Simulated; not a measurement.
By hand: formation energy of Cr2FeS4 (spinel, Fd-3m) from the elements

This concerns the formation energy of Cr2FeS4 (spinel, Fd-3m) from the elements. Reaction: 4 S (Fddd) + 2 Cr (bcc) + Fe (bcc) → Cr2FeS4 (spinel). A negative value means that the right-hand side lies lower. The value is per atom of the solid.

Cr2FeS4 (spinel, Fd-3m), 14 atoms in the cell; this is a cell whose start was taken from, or built on, an entry of a structure database, and that this text hasn't matched to a measured one; metallic (partly filled levels) with PBE; spin state with PBE: moments up on 4 and down on 2 atoms, net moment 4.0 μB a cell. Conventional cell: a = b = c = 9.899 Å, α = β = γ = 90.00°.

Cr (bcc, Im-3m), 2 atoms in the cell; spin state with PBE: moments up on 1 and down on 1 atoms, net moment 0.0 μB a cell.

Fe (bcc, Im-3m), 1 atom in the cell; spin state with PBE: net moment 2.1 μB a cell.

The program with PAW potentials; structures come from PBE+D3(BJ) relaxations, nuclei static, no net charge. The program runs with its default PAW set. Other levels take these structures. The lattices are those relaxed with PBE+D3(BJ), so at other levels the solids can be strained. Larger cells are relaxed from a start prepared with the learned potential CHGNet, on a coarser mesh till forces fall under 0.03 eV/Å, which some starts already meet. A dispersion term (D3(BJ), or D4 for r2SCAN) was computed beside these levels and is taken off wherever the name lacks it. Space groups of crystals are read within 0.01 Å. No Hubbard U is applied. Spin states are those reached from the starting moments, not proven ground states.

Total energies of the cells in eV, at zero smearing width. They compare only within one column; the weights balance every element.

```csv
cell,atoms,weight,PBE
Cr2FeS4 (spinel),14,+4,-29697.26698
S (Fddd),32,−1,-28864.72933
Cr (bcc),2,−8,-6755.47380
Fe (bcc),1,−8,-4480.48025
```

PBE: 4 × (-29697.26698) − (-28864.72933) − 8 × (-6755.47380) − 8 × (-4480.48025) = -36.706 eV; dividing by 56 atoms gives -0.66 eV/atom.

What follows from the PBE value: A formula unit of Cr2FeS4 has 7 atoms, so it forms with -0.6555 × 7 = -4.588 eV, or -442.7 kJ/mol at 96.485 kJ/mol per eV.
